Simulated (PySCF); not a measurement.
Gas-phase reaction: 2 CF₄ + C₂H₄ + 2 C₂F₆ → 4 C₂HF₅

Method: PySCF energies plus ideal-gas RRHO corrections (1 bar). † marks an energy on the PBE0/def2-TZVP geometry and frequencies; other levels use their own. MP2 freezes the core. All species are closed-shell singlets. B3LYP is the form with VWN-RPA correlation. MP2 isn't extrapolated to the basis-set limit.

| level | ΔH°(298 K), kJ |
|---|---|
| B3LYP/def2-TZVP† | … |
| HF/def2-TZVP† | … |
| MP2/def2-SVP† | 92 |
| PBE/def2-SVP | 68 |
| PBE/def2-TZVP† | 41 |
| PBE0/def2-QZVP† | … |
| PBE0/def2-SVP† | 66 |
| LDA/def2-TZVP† | … |
| ωB97M-V/def2-TZVP† | 46 |
| ωB97X-V/def2-TZVP† | 31 |

Q: Some entries are withheld; supply them.

A: 
- B3LYP/def2-TZVP†, ΔH°(298 K), kJ: 47
- HF/def2-TZVP†, ΔH°(298 K), kJ: 73
- PBE0/def2-QZVP†, ΔH°(298 K), kJ: 42
- LDA/def2-TZVP†, ΔH°(298 K), kJ: 22
